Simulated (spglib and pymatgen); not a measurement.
NaCu2O3 in Pmmn

Space group Pmmn, origin choice 1 (No. 59); a = 3.792 Å, b = 10.083 Å, c = 3.916 Å, α = β = γ = 90.00°

```csv
atom,site,symmetry,x,y,z
Na,2a,mm2,0.0000,0.0000,0.6957
Cu,4e,m..,0.5000,0.1586,0.1566
O,4e,m..,0.0000,0.1800,0.0905
O,2b,mm2,0.5000,0.0000,0.3922
```

In the conventional cell, repeated periodically, the O atom at (0.0000, 0.1800, 0.0905) of the first cell is removed; no atom relaxes.

Give the symmetry of the changed crystal and its independent sites.

Monoclinic, point group m (order 2, from 8), Pearson symbol mP11. Sites in one of the equivalent settings:

Space group Pm (No. 6); a = 3.916 Å, b = 3.792 Å, c = 10.083 Å, α = β = γ = 90.00°

```csv
atom,site,symmetry,x,y,z
Na,1a,m,0.3043,0.0000,0.0000
Na,1b,m,0.6957,0.5000,0.5000
Cu,1a,m,0.1566,0.0000,0.6586
Cu,1a,m,0.1566,0.0000,0.3414
Cu,1b,m,0.8434,0.5000,0.8414
Cu,1b,m,0.8434,0.5000,0.1586
O,1a,m,0.9095,0.0000,0.1799
O,1b,m,0.0905,0.5000,0.3200
O,1b,m,0.0905,0.5000,0.6800
O,1a,m,0.3922,0.0000,0.5000
O,1b,m,0.6078,0.5000,0.0000
```

Coordinates from mp-1101698 of the Materials Project (computed, not measured). By spglib and pymatgen, symprec 0.01 Å.
